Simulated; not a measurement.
A self-consistent single point of Ni3Al (P4mm, 4 atoms in the cell) with the unnamed code.

Method of the run: PBE, PAW files (plane waves; the unnamed code).

```
CELL_PARAMETERS angstrom
      3.58785     0.00000     0.00000
      0.00000     3.58785     0.00000
      0.00000     0.00000     3.58785
ATOMIC_POSITIONS crystal
  Al 0.00000 0.00000 0.01394
  Ni 0.00000 0.50000 0.50000
  Ni 0.50000 0.00000 0.50000
  Ni 0.50000 0.50000 0.00000
```
Moments meant for the start (each program seeds them in its own way; μB, in the order of the atoms Al Ni Ni Ni): 0.0 0.5 0.5 0.5.

Reference input (self-consistent single point, DFT, PBE, plane waves, PAW files): basis.ecutwfc = 420 eV; kpoints.mp_grid.grid = 7 7 7; hamiltonian.xc = pbe; hamiltonian.pseudopotentials = {kind: paw} (the program's default PAW files); magnetization.spin_polarized = true; scf.occupations.method = gaussian; scf.occupations.width = 0.1 eV. This run's input differs from it in these lines:

Input for the unnamed code:
```diff
@@ -11,3 +11,3 @@
 basis:
-  ecutwfc: 420.0
+  ecutwfc: 505.0
 kpoints:
```

The program printed (abridged):

```
SCF iter   1: F=—  HF=-18055.825349 eV  |F-HF|=—  |Δ(HF+E_count)|=         —  Δρ=4.74e-2 (↑4.74e-2 ↓3.26e-2)  dr2=1.46e0  dr2_m=7.55e-2  M=0.964 μB ∫|m|=1.133 μB  β_m=0.30  ethr=2.56e-3  ⟨swp⟩=1.4  Hψ=14840  notcnv=0
Mixer restart at iter 1: flushing history
all-band conjugate gradients solve this SCF's bands
preconditioner: auto → Kerker (q_TF=auto, 2.826 Å⁻¹)
spin=Collinear: Kerker preconditioning applied to the charge; magnetization (m = ρ↑ − ρ↓) channel mixes plain (no charge-response kernel on spin).
   [... lines left out ...]
SCF iter  13: F=—  HF=-18058.407361 eV  |F-HF|=—  |Δ(HF+E_count)|=   2.03e-8  Δρ=7.20e-6 (↑4.80e-6 ↓7.20e-6)  dr2=4.79e-8  dr2_m=6.38e-10  M=0.798 μB ∫|m|=0.998 μB  β_m=0.94  ethr=3.15e-11  ⟨swp⟩=2.0  Hψ=5128  notcnv=0  defer=151
SCF iter  14: F=-18058.407361 eV  HF=-18058.407361 eV  |F-HF|=3.03e-9  |Δ(HF+E_count)|=   4.80e-9  Δρ=2.37e-6 (↑1.37e-6 ↓2.37e-6)  dr2=4.21e-9  dr2_m=1.17e-10  M=0.798 μB ∫|m|=0.998 μB  ethr=3.15e-11  ⟨swp⟩=7.3  Hψ=11699  notcnv=0
SCF 1 converged in 14 iterations: F = -18058.407361 eV  dr2 = 4.21e-9
Magnetization: 0.7980 μB (28.8990 up, 28.1010 down)
Absolute magnetization: 0.9987 μB (∫|ρ↑−ρ↓|, with the PAW one-centre terms)
Spin contamination: 0.0133 ħ² per cell (⟨S²⟩ above its minimum at these occupations)
Per-site moments (μB) at R_I (Å): [(-0.016412803749777827, 1.0320285344250388), (0.2957431654461688, 1.0320285344250388), (0.2957431654461687, 1.0320285344250388), (0.2957991824274743, 1.0465096392630637)]
Free energy (F): -18058.407361 eV
Internal energy: -18058.390832 eV  (E = F + TS)
E sigma→0 (E₀):  -18058.399096 eV
Entropy (-TS):   -0.016529 eV (-4.132 meV/atom)
Fermi energy:    15.220564 eV
--- Forces (eV/Å), atoms counted from 1 ---
  atom   1  Al    -0.00000000     0.00000000    -0.35317319
   [... lines left out ...]
  atom   4  Ni     0.00000000     0.00000000    -0.01311211
--- Stress (GPa, compression-positive) ---
       -3.032836       0.000000       0.000000
        0.000000      -3.032836       0.000000
        0.000000       0.000000      -3.026916
  P = ⅓ Tr σ = -3.0309 GPa (-30.309 kbar)
  The stress holds the Pulay correction. Without it, at fixed plane waves, as pw.x and ABINIT print it: P = -3.1005 GPa
```

The run converged in 14 iterations. Against the reference run the free energy goes down by 2.0 meV/atom, the pressure hardly changes (-3.00 to -3.03 GPa), the largest force stays at 0.353 eV/Å and the size of the net moment stays at 0.20 μB/atom.

The starting cell has typed, rounded lattice constants, without a prior relaxation at this level. Its lattice was rescaled by up to half a per cent. One atom was moved a little off its site on purpose. The magnetic order is the one reached from the typed start; others were not searched systematically. The unnamed code's pressure includes its estimate of the finite-basis (Pulay) stress.
